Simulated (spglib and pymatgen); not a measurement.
```cif
data_Cd4Mg8
_chemical_formula_sum 'Mg8 Cd4'
_space_group_name_H-M_alt 'Cmcm'
_space_group_IT_number 63
_space_group_name_Hall '-C 2c 2'
_cell_length_a 3.20498
_cell_length_b 15.84173
_cell_length_c 5.02737
_cell_angle_alpha 90.000
_cell_angle_beta 90.000
_cell_angle_gamma 90.000
loop_
_space_group_symop_operation_xyz
  'x, y, z'
  '-x, -y, -z'
  '-x, -y, z+1/2'
  'x, y, -z+1/2'
  'x, -y, -z'
  '-x, y, z'
  '-x, y, -z+1/2'
  'x, -y, z+1/2'
  'x+1/2, y+1/2, z'
  '-x+1/2, -y+1/2, -z'
  '-x+1/2, -y+1/2, z+1/2'
  'x+1/2, y+1/2, -z+1/2'
  'x+1/2, -y+1/2, -z'
  '-x+1/2, y+1/2, z'
  '-x+1/2, y+1/2, -z+1/2'
  'x+1/2, -y+1/2, z+1/2'
loop_
_atom_site_label
_atom_site_type_symbol
_atom_site_symmetry_multiplicity
_atom_site_Wyckoff_symbol
_atom_site_fract_x
_atom_site_fract_y
_atom_site_fract_z
_atom_site_occupancy
Mg1 Mg 4 c 0.00000 0.55701 0.25000 1
Mg2 Mg 4 c 0.00000 0.22541 0.25000 1
Cd1 Cd 4 c 0.00000 0.11197 0.75000 1
```

Which lines does a powder of this crystal give with Co Kα radiation (λ = 1.79026 Å)?

Simulated powder pattern, Co Kα, λ = 1.79026 Å (kinematic, ideal powder, no thermal factors, no anomalous dispersion; the 30 strongest lines at most, above 1 %, up to 2θ = 90°):

```tsv
2θ (°)	I/Imax (%)	hkl
12.98	4.0	(020)
24.35	86	(021)
26.13	33	(040)
33.11	23	(110)
38.14	24	(130)
39.27	22	(111)
39.64	11	(060)
41.72	38	(002)
43.69	100	(131)
45.03	45	(061)
46.82	14	(150)
49.89	12	(042)
51.61	3.7	(151)
54.27	12	(112)
57.80	14	(132)
58.90	6.9	(062)
62.12	12	(171)
64.49	10	(152)
66.18	5.5	(023)
67.92	8.9	(200)
70.93	16	(190)
73.32	8.1	(221)
77.53	18	(133)
78.49	8.8	(063)
82.97	10	(202)
85.26	14	(261)
85.81	19	(192)
88.84	4.7	(242)
89.02	6.6	(0 12 1)
89.55	5.6	(1 11 1)
```

The structure is the DFT-relaxed one (GGA, GGA+U or r2SCAN) of Materials Project entry mp-1094909. Analysis: spglib and pymatgen, 0.01 Å.
